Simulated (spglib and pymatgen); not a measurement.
**K3Ta2Ag3Se8 structure problem**

The cell below is in an arbitrary setting: basis, origin, orientation and order of atoms are not standard.

```xyz
32
Lattice="8.0968 -4.1824 13.1554 4.2808 6.3083 -22.8355 -0.1526 10.4493 -21.6880" Properties=species:S:1:pos:R:3 pbc="T T T"
Ag     8.0391     6.6039   -18.3461
Ag     4.4855     8.2330   -25.0518
Ag     4.1857     6.5333   -16.3031
Ag     4.8931     3.8928    -7.8150
Ag     0.3500     6.4462   -14.2647
Ag     8.7465     3.9634    -9.8580
K      4.4818    15.7184   -41.9200
K      3.5670    10.3019   -28.4792
K      1.2684     4.3772   -10.8373
K      8.0672    10.0238   -26.6989
K      4.8650     0.4729     0.5379
K      6.4661     5.2484   -13.0805
Se     9.5554     2.2659    -7.9585
Se     6.7586     7.2808   -16.0991
Se     9.8999     3.8281   -12.2654
Se     3.4855    13.3711   -34.7543
Se    10.6765     6.8259   -18.5115
Se     1.3500     1.3080    -4.5622
Se     6.1490     2.2667    -6.0906
Se     6.7833     8.2300   -20.0704
Se     3.3768     8.2308   -18.2026
Se     1.4965     0.1990    -0.6352
Se     2.2557     3.6708    -7.6495
Se     8.2068    10.1092   -23.2918
Se     6.1736     3.2159   -10.0619
Se    11.4357    10.2978   -25.5259
Se     3.0323     6.6686   -13.8957
Se     4.5728    10.8369   -24.5573
Ta     5.7771     8.6569   -17.8940
Ta     2.6146     4.3907   -14.7174
Ta     7.0025    12.2892   -29.9550
Ta     2.2209    10.2884   -24.5991
```

What is the symmetry of this crystal? Give space group, standard cell and sites.

Monoclinic, point group 2/m, Pearson symbol mS64; the primitive cell holds 32 atoms. Sites, in one of the equivalent choices of origin:

Space group C2/c (No. 15); a = 25.742 Å, b = 6.174 Å, c = 14.765 Å, α = γ = 90.00°, β = 119.37°

```json
[
 {"atom": "K", "site": "8f", "symmetry": "1", "x": "0.1959", "y": "0.4226", "z": "0.1075"},
 {"atom": "K", "site": "4a", "symmetry": "-1", "x": "0.0000", "y": "0.0000", "z": "0.0000"},
 {"atom": "Ta", "site": "8f", "symmetry": "1", "x": "0.3720", "y": "0.1945", "z": "0.2186"},
 {"atom": "Ag", "site": "4e", "symmetry": "2", "x": "0.0000", "y": "0.6922", "z": "0.2500"},
 {"atom": "Ag", "site": "8f", "symmetry": "1", "x": "0.1290", "y": "0.1942", "z": "0.2910"},
 {"atom": "Se", "site": "8f", "symmetry": "1", "x": "0.2860", "y": "0.0182", "z": "0.6029"},
 {"atom": "Se", "site": "8f", "symmetry": "1", "x": "0.0466", "y": "0.4709", "z": "0.1513"},
 {"atom": "Se", "site": "8f", "symmetry": "1", "x": "0.4022", "y": "0.4041", "z": "0.1099"},
 {"atom": "Se", "site": "8f", "symmetry": "1", "x": "0.1590", "y": "0.0766", "z": "0.6821"}
]
```

Structure: Materials Project mp-582161, relaxed with DFT. Analysis: spglib and pymatgen, 0.01 Å.
